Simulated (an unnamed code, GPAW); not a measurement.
La₂Ni₂I (P1, 5 atoms in the cell) computed with different codes at matched settings

Self-consistent single point.

```
La2Ni2I
1.0
    4.12222     0.00000     0.00000
   -2.06111     3.56995     0.00000
    0.00000     0.00000     8.85892
La Ni I
2 2 1
Direct
  0.00081   0.01065   0.20581
  0.97335   0.99616   0.79127
  0.33272   0.65343   0.99774
  0.68232   0.33929   0.00217
  0.67747   0.33380   0.50300
```

Shared settings, as the unnamed code writes them: kpoints.mp_grid.grid = 5 5 2; scf.occupations.method = gaussian; scf.occupations.width = 0.1 eV. Potentials and cutoffs stand in the table.

```
code                                                              model  pressure (GPa)  largest force (eV/Å)  cutoff
------  ---------------------------------------------------------------  --------------  --------------------  ------
GPAW    LDA (Perdew-Wang 92)+U, GPAW PAW datasets LDA (gpaw-data 1.0.1)           -4.32                 0.394  850 eV
unnamed                           LDA (PW92)+U, PAW files made with PBE           -4.42                 0.415  420 eV
```

Size of the force on each atom (eV/Å): Sizes of forces hide their directions.

```json
[
 {"code": "GPAW", "La1": "0.358", "La2": "0.394", "Ni3": "0.357", "Ni4": "0.394", "I5": "0.133"},
 {"code": "unnamed code", "La1": "0.373", "La2": "0.415", "Ni3": "0.352", "Ni4": "0.389", "I5": "0.132"}
]
```

Hubbard term: [{species: Ni, l: d, u_eff: 1.0}] eV.

On the unnamed code's run: spin-orbit coupling is off. Spin polarisation is off; with an odd number of electrons in the cell that forces a metal, and a magnetic state may lie lower. The U value is a test value, and with U on an open shell several self-consistent states can exist.

The spread over the programs that give each value: pressure within 0.10 GPa; largest force within 0.021 eV/Å.

The unnamed code's pressure is given at a fixed set of plane waves, as the other plane-wave codes print theirs. The same U acts on different projectors in each program, which moves gaps, moments and pressures.

The shared mesh is coarse (it stands for a supercell whose shortest vector is 18 Å), so the values are not converged in it.

The starting cell comes from a database of computed structures (which also holds hypothetical and non-ambient phases and stackings), without a prior relaxation at this level. Its atoms were displaced at random from the sites of space group no. 187.

Keys are those of the unnamed code.
